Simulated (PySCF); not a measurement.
trifluoroiodomethane (CF₃I), singlet, geometry from GFN2-xTB (all electrons, no relativity). Base run: PBE/STO-3G (PySCF).

The PySCF input:
```python
from pyscf import gto, scf, dft

mol = gto.Mole()
mol.atom = '''
    F    -1.665358    1.188752   -0.236408
    C    -1.182197   -0.023551   -0.030908
    F    -1.667417   -0.476626    1.111300
    F    -1.605462   -0.810502   -1.004000
    I     0.972402    0.019372    0.025423
'''
mol.basis = 'sto-3g'
mol.charge = 0
mol.spin = 0
mol.verbose = 4
mol.build()

mf = dft.RKS(mol)
mf.xc = 'pbe'
mf.kernel()
mo_i, mo_e, stable_i, stable_e = mf.stability(internal=True, external=True, return_status=True, nroots=6, tol=1e-6)
print('internally stable:', stable_i, ' externally stable:', stable_e)
if not stable_e:
    umf = mf.to_uhf() if not hasattr(mf, 'xc') else mf.to_uks()
    umf.scf_summary = {}
    umf.kernel(umf.make_rdm1(mo_e, umf.mo_occ))
```

The bond that is stretched is that between atoms 5 and 2. A test that says stable can miss a lower solution.

Each row names what was changed in the base input (with any setting that the change needs).

| change | ΔE vs base (kcal/mol) | <S^2> | HOMO-LUMO gap (eV) | stability test says | outcome |
|---|---|---|---|---|---|
| base | 0.000 | 0.000 | 5.57 | stable | converged |
| bond × 1.25 | 6.45 | 0.000 | 2.13 | stable | converged |
| bond × 1.5 | 36.11 | 0.000 | 0.45 | stable | converged |
| bond × 1.8 | - | - | - | - | not converged |
| bond × 2.2 | - | - | - | - | not converged |
| bond × 3.0 | - | - | - | - | not converged |

Where a bond breaks into two radicals, a solution with restricted orbitals usually stops being the lowest and lies too high; an unrestricted one lies lower at the price of spin contamination, which <S^2> shows.
